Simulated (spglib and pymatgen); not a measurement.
Simulated powder pattern, Fe Kα, λ = 1.93735 Å (kinematic, ideal powder, no thermal factors, no anomalous dispersion; the 14 strongest lines at most, above 1 %, up to 2θ = 90°):

| 2θ (°) | I/Imax (%) |
|---|---|
| 23.45 | 20 |
| 26.68 | 6.5 |
| 27.37 | 10 |
| 38.60 | 100 |
| 39.10 | 56 |
| 45.21 | 3.1 |
| 46.10 | 7.0 |
| 54.96 | 17 |
| 56.49 | 27 |
| 63.89 | 3.2 |
| 69.50 | 22 |
| 70.51 | 44 |
| 82.75 | 19 |
| 84.02 | 8.4 |

Which structure gives this pattern?
A. SrTaNO2, I4/mcm (No. 140), a = b = 5.6765 Å, c = 8.2526 Å, α = β = γ = 90.00°
B. Sr2LuTaO6, Fm-3m (No. 225), a = b = c = 8.3173 Å, α = β = γ = 90.00°
C. Sr2YTaO6, I4/m (No. 87), a = b = 5.7894 Å, c = 8.3972 Å, α = β = γ = 90.00°
D. Sr3MgTa2O9, P-3m1 (No. 164), a = b = 5.7203 Å, c = 7.0327 Å, α = β = 90.00°, γ = 120.00°

C, Sr2YTaO6, I4/m (No. 87), a = b = 5.7894 Å, c = 8.3972 Å, α = β = γ = 90.00°

Other candidates: Sr2LuTaO6, DFT-relaxed, Materials Project mp-1205553; Sr3MgTa2O9, DFT-relaxed, Materials Project mp-1103508; SrTaNO2, DFT-relaxed, Materials Project mp-552454.

Structure: Materials Project mp-1080719, relaxed with DFT. Analysis: spglib and pymatgen, 0.01 Å.
